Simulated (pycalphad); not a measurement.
CALPHAD calculation (pycalphad, COST 507 light-alloy database (1999)), 1 atm. The data set is of 1999 and partly superseded. Kinetics are ignored, which matters at the lower temperatures.

Molar enthalpy of Fe-0.6494Mn (wt.%) in equilibrium (SER reference):

| T (K) | H (kJ/mol) | phases |
|---|---|---|
| 2050 | 83.48 | liquid |
| 1970 | 79.79 | liquid |
| 1890 | 76.11 | liquid |
| 1850 | 74.27 | liquid |
| 1810 | 72.43 | liquid |
| 1770 | 57.00 | bcc |
| 1730 | 55.37 | bcc |
| 1650 | 51.27 | fcc |
| 1570 | 48.26 | fcc |
| 1490 | 45.30 | fcc |
| 1410 | 42.40 | fcc |
| 1330 | 39.56 | fcc |
| 1250 | 36.77 | fcc |
| 1170 | 34.03 | fcc |
| 1090 | 29.59 | bcc |
| 1010 | 25.50 | bcc |
| 930 | 21.35 | bcc |
| 850 | 17.76 | bcc |
| 770 | 14.56 | bcc |
| 690 | 11.64 | bcc |
| 610 | 8.95 | bcc |
| 530 | 6.46 | bcc |

Cooling from 1810 K to 1770 K, across the freezing range, releases 15.4 kJ/mol, or 276 J/g. The slope is 46 J/(mol K) in the liquid and 41 J/(mol K) just below the solidus, where it includes any heat of precipitation. Liquidus 1808 K, solidus 1807 K. Changes were sought between steps of 40 K, so a narrower field can be missed.
